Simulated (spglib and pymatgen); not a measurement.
Space group I4/mmm (No. 139); a = b = 4.2223 Å, c = 9.4318 Å, α = β = γ = 90.00°

```
atom  site  symmetry       x       y       z
----  ----  --------  ------  ------  ------
Yb      2a     4/mmm  0.0000  0.0000  0.0000
Si      4e       4mm  0.0000  0.0000  0.3656
Ru      4d      -4m2  0.0000  0.5000  0.2500
```

Generate every atomic position in the conventional cell.

10 atoms, in fractional coordinates:

| atom | x | y | z |
|---|---|---|---|
| Yb | 0.0000 | 0.0000 | 0.0000 |
| Yb | 0.5000 | 0.5000 | 0.5000 |
| Si | 0.0000 | 0.0000 | 0.3656 |
| Si | 0.0000 | 0.0000 | 0.6344 |
| Si | 0.5000 | 0.5000 | 0.1344 |
| Si | 0.5000 | 0.5000 | 0.8656 |
| Ru | 0.0000 | 0.5000 | 0.2500 |
| Ru | 0.0000 | 0.5000 | 0.7500 |
| Ru | 0.5000 | 0.0000 | 0.2500 |
| Ru | 0.5000 | 0.0000 | 0.7500 |

The structure is the DFT-relaxed one (GGA, GGA+U or r2SCAN) of Materials Project entry mp-3415. (spglib and pymatgen; tolerance 0.01 Å.)
